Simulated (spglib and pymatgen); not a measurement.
Data:

```yaml
crystal:
  lattice:
    - [5.80957, 0.00000, 0.00000]
    - [0.00000, 8.31272, 0.00000]
    - [0.00000, 0.00000, 12.82566]
  atoms:
    - { symbol: Pr, position: [0.14712, 0.89442, 0.59854] }
    - { symbol: Pr, position: [0.85288, 0.10558, 0.40146] }
    - { symbol: Pr, position: [0.85288, 0.10558, 0.09854] }
    - { symbol: Pr, position: [0.14712, 0.89442, 0.90146] }
    - { symbol: Pr, position: [0.14712, 0.60558, 0.40146] }
    - { symbol: Pr, position: [0.85288, 0.39442, 0.59854] }
    - { symbol: Pr, position: [0.85288, 0.39442, 0.90146] }
    - { symbol: Pr, position: [0.14712, 0.60558, 0.09854] }
    - { symbol: Pr, position: [0.35402, 0.24544, 0.75000] }
    - { symbol: Pr, position: [0.64598, 0.75456, 0.25000] }
    - { symbol: Pr, position: [0.35402, 0.25456, 0.25000] }
    - { symbol: Pr, position: [0.64598, 0.74544, 0.75000] }
    - { symbol: Ga, position: [0.84238, 0.10028, 0.75000] }
    - { symbol: Ga, position: [0.15762, 0.89972, 0.25000] }
    - { symbol: Ga, position: [0.84238, 0.39972, 0.25000] }
    - { symbol: Ga, position: [0.15762, 0.60028, 0.75000] }
    - { symbol: Ga, position: [0.36441, 0.25000, 0.50000] }
    - { symbol: Ga, position: [0.63559, 0.75000, 0.50000] }
    - { symbol: Ga, position: [0.63559, 0.75000, 0.00000] }
    - { symbol: Ga, position: [0.36441, 0.25000, 0.00000] }
    - { symbol: Ni, position: [0.61832, 0.03077, 0.58821] }
    - { symbol: Ni, position: [0.38168, 0.96923, 0.41179] }
    - { symbol: Ni, position: [0.38168, 0.96923, 0.08821] }
    - { symbol: Ni, position: [0.61832, 0.03077, 0.91179] }
    - { symbol: Ni, position: [0.61832, 0.46923, 0.41179] }
    - { symbol: Ni, position: [0.38168, 0.53077, 0.58821] }
    - { symbol: Ni, position: [0.38168, 0.53077, 0.91179] }
    - { symbol: Ni, position: [0.61832, 0.46923, 0.08821] }
```

**Question.** What is the symmetry of this crystal? Give space group, standard cell and sites.

**Answer.** Orthorhombic, point group mmm, Pearson symbol oP28; the primitive cell holds 28 atoms. Sites, in one of the equivalent choices of origin:

Space group Pbcm (No. 57); a = 5.8096 Å, b = 8.3127 Å, c = 12.8257 Å, α = β = γ = 90.00°

```csv
atom,site,symmetry,x,y,z
Pr,8e,1,0.1471,0.6056,0.0985
Pr,4d,..m,0.3540,0.2546,0.2500
Ga,4d,..m,0.1576,0.8997,0.2500
Ga,4c,2..,0.3644,0.2500,0.0000
Ni,8e,1,0.6183,0.4692,0.0882
```

The structure is the DFT-relaxed one (GGA, GGA+U or r2SCAN) of Materials Project entry mp-1193804. Worked out with spglib and pymatgen to 0.01 Å.
